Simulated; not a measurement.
Job for Sn(H)2(Cl)(OEt) (C2H7ClOSn), SMILES [SnH2]([O]CC)[Cl], PBE-D3(BJ)/def2-SVP.

Input for the program:
```yaml
crystal:
  periodic: [false, false, false]
  atoms:
    - {symbol: Sn, position_ang: [0.57937934, 0.62968979, 0.12038716]}
    - {symbol: Cl, position_ang: [1.67845524, -1.44463180, -0.23058785]}
    - {symbol: O, position_ang: [-1.32669542, 0.33504509, -0.35028376]}
    - {symbol: C, position_ang: [-2.08718344, -0.68689259, 0.27370626]}
    - {symbol: C, position_ang: [-3.49092723, -0.67167401, -0.30517381]}
    - {symbol: H, position_ang: [1.14556520, 1.76803177, -1.01712871]}
    - {symbol: H, position_ang: [0.72659055, 0.98659064, 1.79222397]}
    - {symbol: H, position_ang: [-2.13316356, -0.53472117, 1.37252633]}
    - {symbol: H, position_ang: [-1.62167586, -1.67838229, 0.10852744]}
    - {symbol: H, position_ang: [-3.96899982, 0.30441657, -0.12877838]}
    - {symbol: H, position_ang: [-4.11212840, -1.45634801, 0.15627948]}
    - {symbol: H, position_ang: [-3.45666694, -0.84429790, -1.39193951]}
basis:
  gaussian:
    orbitals: def2-SVP
hamiltonian:
  xc: pbe
  dispersion: d3bj
relax: {f_tol: 0.002, max_steps: 200}
```

Output:

```
WARN dft: RAYON_NUM_THREADS=1 ignored (pool sized by the plan → 1); use --threads N
Functional definition: PBE
integrals: 0.07 GiB planned
1351 factors; their error is unknown
mean field: 0.36 GiB planned
mean field evaluation 1: about -22562.0890 eV, gradient 6.6e1 eV
mean field evaluation 2: about -22451.7039 eV, gradient 2.1e2 eV
mean field evaluation 4: about -22571.6960 eV, gradient 2.0e1 eV
mean field evaluation 8: about -22572.4925 eV, gradient 9.4e-2 eV
mean field evaluation 16: about -22572.4449 eV, gradient 1.6e-4 eV
mean field -22572.44485256 eV, -829.5220481788 hartree, gradient 2.4e-5 eV, S^2 0.000000; 0 other end points of the search recorded, 0 dependent functions left out
the calculation of the forces begins
reference -22572.44489514 eV, -829.5220497436 hartree; 33, 33 occupied and 88, 88 virtual orbitals, 1351 factors
relax step   1: F+E_penalty+E_count = -22572.69756354 eV  Δ(F+E_penalty+E_count) = +0.000e0 eV  max|allowed force component| = 2.776e-1 eV/Å  Δτ_max = 0.0000 Å  (29 SCF iters, accepted)
these checks for a lower state are left out or cut short: starts, cluster_reference, orbital_swaps, neighbouring_geometries, increment
integrals: 0.07 GiB planned
1351 factors; their error is unknown
mean field: 0.36 GiB planned
mean field -22572.45617518 eV, -829.5224642777 hartree, gradient 2.5e-5 eV, S^2 0.000000; 0 other end points of the search recorded, 0 dependent functions left out
the calculation of the forces begins
reference -22572.45621784 eV, -829.5224658451 hartree; 33, 33 occupied and 88, 88 virtual orbitals, 1351 factors
relax step   2: F+E_penalty+E_count = -22572.70782994 eV  Δ(F+E_penalty+E_count) = -1.027e-2 eV  max|allowed force component| = 9.030e-2 eV/Å  Δτ_max = 0.0275 Å  (31 SCF iters, accepted)
these checks for a lower state are left out or cut short: starts, cluster_reference, orbital_swaps, neighbouring_geometries, increment
integrals: 0.07 GiB planned
1351 factors; their error is unknown
mean field: 0.36 GiB planned
mean field evaluation 32: about -22572.4576 eV, gradient 2.5e-5 eV
mean field -22572.45757228 eV, -829.5225156200 hartree, gradient 2.5e-5 eV, S^2 0.000000; 0 other end points of the search recorded, 0 dependent functions left out
the calculation of the forces begins
reference -22572.45761495 eV, -829.5225171881 hartree; 33, 33 occupied and 88, 88 virtual orbitals, 1351 factors
relax step   3: F+E_penalty+E_count = -22572.70916578 eV  Δ(F+E_penalty+E_count) = -1.336e-3 eV  max|allowed force component| = 2.325e-2 eV/Å  Δτ_max = 0.0138 Å  (32 SCF iters, accepted)
these checks for a lower state are left out or cut short: starts, cluster_reference, orbital_swaps, neighbouring_geometries, increment
integrals: 0.07 GiB planned
1351 factors; their error is unknown
mean field: 0.36 GiB planned
mean field -22572.45752950 eV, -829.5225140478 hartree, gradient 1.9e-5 eV, S^2 0.000000; 0 other end points of the search recorded, 0 dependent functions left out
the calculation of the forces begins
reference -22572.45757215 eV, -829.5225156151 hartree; 33, 33 occupied and 88, 88 virtual orbitals, 1351 factors
relax step   4: F+E_penalty+E_count = -22572.70932305 eV  Δ(F+E_penalty+E_count) = -1.573e-4 eV  max|allowed force component| = 8.770e-3 eV/Å  Δτ_max = 0.0110 Å  (24 SCF iters, accepted)
these checks for a lower state are left out or cut short: starts, cluster_reference, orbital_swaps, neighbouring_geometries, increment
integrals: 0.07 GiB planned
1351 factors; their error is unknown
mean field: 0.36 GiB planned
mean field -22572.45761563 eV, -829.5225172132 hartree, gradient 2.5e-5 eV, S^2 0.000000; 0 other end points of the search recorded, 0 dependent functions left out
the calculation of the forces begins
reference -22572.45765828 eV, -829.5225187804 hartree; 33, 33 occupied and 88, 88 virtual orbitals, 1351 factors
relax step   5: F+E_penalty+E_count = -22572.70938855 eV  Δ(F+E_penalty+E_count) = -6.551e-5 eV  max|allowed force component| = 1.199e-2 eV/Å  Δτ_max = 0.0112 Å  (32 SCF iters, accepted)
these checks for a lower state are left out or cut short: starts, cluster_reference, orbital_swaps, neighbouring_geometries, increment
integrals: 0.07 GiB planned
1351 factors; their error is unknown
mean field: 0.36 GiB planned
mean field -22572.45779843 eV, -829.5225239308 hartree, gradient 2.5e-5 eV, S^2 0.000000; 0 other end points of the search recorded, 0 dependent functions left out
the calculation of the forces begins
reference -22572.45784109 eV, -829.5225254987 hartree; 33, 33 occupied and 88, 88 virtual orbitals, 1351 factors
relax step   6: F+E_penalty+E_count = -22572.70951719 eV  Δ(F+E_penalty+E_count) = -1.286e-4 eV  max|allowed force component| = 1.628e-2 eV/Å  Δτ_max = 0.0299 Å  (30 SCF iters, accepted)
these checks for a lower state are left out or cut short: starts, cluster_reference, orbital_swaps, neighbouring_geometries, increment
integrals: 0.07 GiB planned
1351 factors; their error is unknown
mean field: 0.36 GiB planned
mean field -22572.45777213 eV, -829.5225229643 hartree, gradient 2.4e-5 eV, S^2 0.000000; 0 other end points of the search recorded, 0 dependent functions left out
the calculation of the forces begins
reference -22572.45781477 eV, -829.5225245315 hartree; 33, 33 occupied and 88, 88 virtual orbitals, 1351 factors
relax step   7: F+E_penalty+E_count = -22572.70955505 eV  Δ(F+E_penalty+E_count) = -3.785e-5 eV  max|allowed force component| = 6.804e-3 eV/Å  Δτ_max = 0.0041 Å  (22 SCF iters, accepted)
these checks for a lower state are left out or cut short: starts, cluster_reference, orbital_swaps, neighbouring_geometries, increment
integrals: 0.07 GiB planned
1351 factors; their error is unknown
mean field: 0.36 GiB planned
mean field evaluation 64: about -22572.4578 eV, gradient 1.4e-5 eV
mean field -22572.45779526 eV, -829.5225238145 hartree, gradient 1.4e-5 eV, S^2 0.000000; 0 other end points of the search recorded, 0 dependent functions left out
the calculation of the forces begins
reference -22572.45783791 eV, -829.5225253819 hartree; 33, 33 occupied and 88, 88 virtual orbitals, 1351 factors
relax step   8: F+E_penalty+E_count = -22572.70956991 eV  Δ(F+E_penalty+E_count) = -1.487e-5 eV  max|allowed force component| = 1.019e-3 eV/Å  Δτ_max = 0.0030 Å  (23 SCF iters, accepted)
these checks for a lower state are left out or cut short: starts, cluster_reference, orbital_swaps, neighbouring_geometries, increment
integrals: 0.07 GiB planned
1351 factors; their error is unknown
mean field: 0.36 GiB planned
mean field -22572.45781217 eV, -829.5225244358 hartree, gradient 1.6e-5 eV, S^2 0.000000; 0 other end points of the search recorded, 0 dependent functions left out
the calculation of the forces begins
reference -22572.45785482 eV, -829.5225260031 hartree; 33, 33 occupied and 88, 88 virtual orbitals, 1351 factors
relax step   9: F+E_penalty+E_count = -22572.70957199 eV  Δ(F+E_penalty+E_count) = -2.071e-6 eV  max|allowed force component| = 1.444e-3 eV/Å  Δτ_max = 0.0026 Å  (23 SCF iters, accepted)
integrals: 0.07 GiB planned
1351 factors; their error is unknown
mean field: 0.36 GiB planned
mean field -22572.45781217 eV, -829.5225244358 hartree, gradient 1.6e-5 eV, S^2 0.000000; 1 other end points of the search recorded, 0 dependent functions left out
the calculation of the forces begins
reference -22572.45785482 eV, -829.5225260031 hartree; 33, 33 occupied and 88, 88 virtual orbitals, 1351 factors
Total energy: -22572.70961463 eV, -829.5317780057 hartree
Atom 0 at     0.583435     0.622617     0.119445 Å, force     0.000502    -0.000706     0.000615 eV/Å
Atom 1 at     1.715001    -1.438939    -0.238676 Å, force    -0.000107     0.000527    -0.000401 eV/Å
Atom 2 at    -1.328121     0.329725    -0.400924 Å, force    -0.000409     0.000222    -0.000476 eV/Å
Atom 3 at    -2.083991    -0.680354     0.262617 Å, force     0.001444     0.000629    -0.000939 eV/Å
Atom 4 at    -3.497028    -0.671898    -0.298999 Å, force    -0.000543     0.000268    -0.000241 eV/Å
Atom 5 at     1.159623     1.789660    -1.000571 Å, force    -0.000038    -0.000280    -0.000401 eV/Å
Atom 6 at     0.694729     0.951111     1.812368 Å, force    -0.000523     0.000495     0.000232 eV/Å
Atom 7 at    -2.115992    -0.505269     1.367685 Å, force    -0.000264    -0.000823     0.001120 eV/Å
Atom 8 at    -1.622161    -1.686057     0.113089 Å, force     0.000278    -0.000660     0.000656 eV/Å
Atom 9 at    -3.974964     0.314931    -0.136401 Å, force     0.000206     0.000117     0.000070 eV/Å
Atom 10 at    -4.118709    -1.449622     0.189589 Å, force    -0.000150     0.000214    -0.000223 eV/Å
Atom 11 at    -3.479273    -0.869080    -1.389465 Å, force    -0.000398    -0.000002    -0.000013 eV/Å
Dipole moment:    -0.068749     0.304835     0.244299 e Å
```

The run converged.
